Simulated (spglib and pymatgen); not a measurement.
# Cs2ScInI6 structure problem

Space group Fm-3m (No. 225); a = b = c = 12.502 Å, α = β = γ = 90.00°

```tsv
atom	site	symmetry	x	y	z
Cs	8c	-43m	0.2500	0.2500	0.2500
Sc	4a	m-3m	0.0000	0.0000	0.0000
In	4b	m-3m	0.5000	0.5000	0.5000
I	24e	4m.m	0.0000	0.0000	0.2323
```

### Question
Which reflections appear in the electron diffraction pattern down [210]?

### Answer
one of each Friedel pair, out to 0.48 1/Å (kinematic intensities, thin crystal, no double diffraction; above 0.5 % of the strongest):

```tsv
hkl	g (1/Å)	d (Å)	I (%)
002	0.160	6.251	3.2
004	0.320	3.126	100
2 -4 0	0.358	2.796	1.4
2 -4 2	0.392	2.552	1.8
2 -4 -2	0.392	2.552	1.8
2 -4 4	0.480	2.084	0.6
2 -4 -4	0.480	2.084	0.6
006	0.480	2.084	1.9
```

Structure: Materials Project mp-1113068, relaxed with DFT. (spglib and pymatgen; tolerance 0.01 Å.)
